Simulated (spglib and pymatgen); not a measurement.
CeAlRh in Pnma

```cif
data_Al8Ce8Rh8
_chemical_formula_sum 'Ce8 Al8 Rh8'
_space_group_name_H-M_alt 'Pnma'
_space_group_IT_number 62
_space_group_name_Hall '-P 2ac 2n'
_cell_length_a 7.13338
_cell_length_b 4.21950
_cell_length_c 15.79495
_cell_angle_alpha 90.000
_cell_angle_beta 90.000
_cell_angle_gamma 90.000
loop_
_atom_site_label
_atom_site_type_symbol
_atom_site_symmetry_multiplicity
_atom_site_Wyckoff_symbol
_atom_site_fract_x
_atom_site_fract_y
_atom_site_fract_z
_atom_site_occupancy
Ce1 Ce 4 c 0.15585 0.25000 0.43995 1
Ce2 Ce 4 c 0.02899 0.25000 0.21998 1
Al1 Al 4 c 0.14551 0.25000 0.64951 1
Al2 Al 4 c 0.00560 0.25000 0.93930 1
Rh1 Rh 4 c 0.21426 0.25000 0.07610 1
Rh2 Rh 4 c 0.23606 0.75000 0.31681 1
```

Problem. How many optical modes are there at Γ, of which symmetry, and which show in IR and Raman spectra?

Solution. Point group mmm, 24 atoms in the primitive cell, 72 modes. Γ = 12Ag + 6B1g + 12B2g + 6B3g + 6Au + 12B1u + 6B2u + 12B3u. Acoustic: B1u + B2u + B3u. IR active: 11B1u + 5B2u + 11B3u. Raman active: 12Ag + 6B1g + 12B2g + 6B3g. Silent: 6Au. (Labels as in phonopy's character tables, standard setting.)

The structure is the DFT-relaxed one (GGA, GGA+U or r2SCAN) of Materials Project entry mp-3344. By spglib and pymatgen, symprec 0.01 Å.
